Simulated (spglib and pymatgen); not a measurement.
```
CELL_PARAMETERS angstrom
      5.50019    -1.65487     0.00000
      5.50019     1.65487     0.00000
     -2.20678     0.00000     6.66130
ATOMIC_POSITIONS crystal
  Li 0.00163 0.00163 0.73510
  Li 0.99837 0.99837 0.26490
  Li 0.67082 0.67082 0.58491
  Li 0.32918 0.32918 0.41509
  Mg 0.65856 0.65856 0.08314
  Mg 0.34144 0.34144 0.91686
```

**Question.** Give it as an XYZ file.

**Answer.** 
```xyz
6
Lattice="5.5002 -1.6549 0.0000 5.5002 1.6549 0.0000 -2.2068 0.0000 6.6613" Properties=species:S:1:pos:R:3 pbc="T T T"
Li    -1.6043     0.0000     4.8967
Li    10.3979     0.0000     1.7646
Li     6.0885     0.0000     3.8963
Li     2.7051     0.0000     2.7650
Mg     7.0609     0.0000     0.5538
Mg     1.7327     0.0000     6.1075
```

Coordinates from mp-976843 of the Materials Project (computed, not measured). Worked out with spglib and pymatgen to 0.01 Å.
